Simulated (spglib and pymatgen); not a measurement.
Space group I-4m2 (No. 119); a = 4.284 Å, b = 4.284 Å, c = 10.382 Å, α = 90.00°, β = 90.00°, γ = 90.00°

| atom | site | symmetry | x | y | z |
|---|---|---|---|---|---|
| La | 2a | -4m2 | 0.0000 | 0.0000 | 0.0000 |
| Ge | 4e | 2mm. | 0.0000 | 0.0000 | 0.3697 |
| Ru | 2c | -4m2 | 0.0000 | 0.5000 | 0.2500 |
| Ir | 2d | -4m2 | 0.5000 | 0.0000 | 0.2500 |

All Ru atoms are moved by 0.15 Å along [001], the rest is kept.

Q: Give the symmetry of the changed crystal and its independent sites.

A: Orthorhombic, point group mm2 (order 4, from 8), Pearson symbol oI10. Sites in one of the equivalent settings:

Space group Imm2 (No. 44); a = b = 4.284 Å, c = 10.382 Å, α = β = γ = 90.00°

```tsv
atom	site	symmetry	x	y	z
La	2a	mm2	0.0000	0.0000	0.0000
Ge	2a	mm2	0.0000	0.0000	0.6303
Ge	2a	mm2	0.0000	0.0000	0.3697
Ru	2b	mm2	0.0000	0.5000	0.2644
Ir	2b	mm2	0.5000	0.0000	0.2500
```

Coordinates from mp-1222835 of the Materials Project (computed, not measured). (spglib and pymatgen; tolerance 0.01 Å.)
